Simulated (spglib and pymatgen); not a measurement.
Space group R3, hexagonal axes (No. 146); a = 6.2859 Å, b = 6.2859 Å, c = 20.7671 Å, α = 90.00°, β = 90.00°, γ = 120.00°

| atom | site | symmetry | x | y | z |
|---|---|---|---|---|---|
| Al | 3a | 3. | 0.0000 | 0.0000 | 0.1672 |
| Cu | 3a | 3. | 0.0000 | 0.0000 | 0.8328 |
| P | 3a | 3. | 0.0000 | 0.0000 | 0.5533 |
| P | 3a | 3. | 0.0000 | 0.0000 | 0.4461 |
| Se | 9b | 1 | 0.3180 | 0.0020 | 0.2468 |
| Se | 9b | 1 | 0.3160 | 0.3140 | 0.0867 |

**Question.** State what symmetry allows for the dielectric, piezoelectric and elastic tensors.

**Answer.** 
- Point group = 3
- Centre of inversion = no
- Chiral (Sohncke) group = yes
- Spontaneous polarisation = allowed, components z
- Dielectric tensor = 2 independent; non-zero ε11, ε22, ε33
- Piezoelectric tensor = 6 independent; non-zero d11, d12, d14, d15, d16, d21, d22, d24, d25, d26, d31, d32, d33
- Elastic tensor = 7 independent; non-zero C11, C12, C13, C14, C15, C22, C23, C24, C25, C33, C44, C46, C55, C56, C66

(Cartesian frame: a along x, b in the xy plane; Voigt indices.)

Coordinates from mp-1228984 of the Materials Project (computed, not measured). Worked out with spglib and pymatgen to 0.01 Å.
